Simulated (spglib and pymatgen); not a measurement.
Space group Cmce (No. 64); a = 28.7339 Å, b = 5.5166 Å, c = 5.5168 Å, α = β = γ = 90.00°

```csv
atom,site,symmetry,x,y,z
Sr,8d,2..,0.2961,0.0000,0.0000
Sr,8d,2..,0.4301,0.0000,0.0000
Ru,8d,2..,0.1400,0.0000,0.0000
Ru,4a,2/m..,0.0000,0.0000,0.0000
O,8f,m..,0.0000,0.2970,0.2031
O,16g,1,0.3610,0.2159,0.2159
O,8d,2..,0.2103,0.0000,0.0000
O,8d,2..,0.0687,0.0000,0.0000
```

Problem. Treat the ions as point charges Sr +2, Ru +4, O -2: what are the Madelung potentials and the lattice sum per formula unit?

Solution. Ewald energy -579.77 eV per Sr4Ru3O10 (-55940 kJ/mol). Potentials: Sr (8d at 0.296, 0.000, 0.000) -20.09 V, Sr (8d at 0.430, 0.000, 0.000) -20.05 V, Ru (8d) -44.01 V, Ru (4a) -45.21 V, O (8f) 23.19 V, O (16g) 24.70 V, O (8d at 0.210, 0.000, 0.000) 20.63 V, O (8d at 0.069, 0.000, 0.000) 23.30 V (zero of potential: the cell average). This is the point-charge term alone, without repulsion, polarisation or covalency.

Structure: Materials Project mp-680680, relaxed with DFT. By spglib and pymatgen, symprec 0.01 Å.
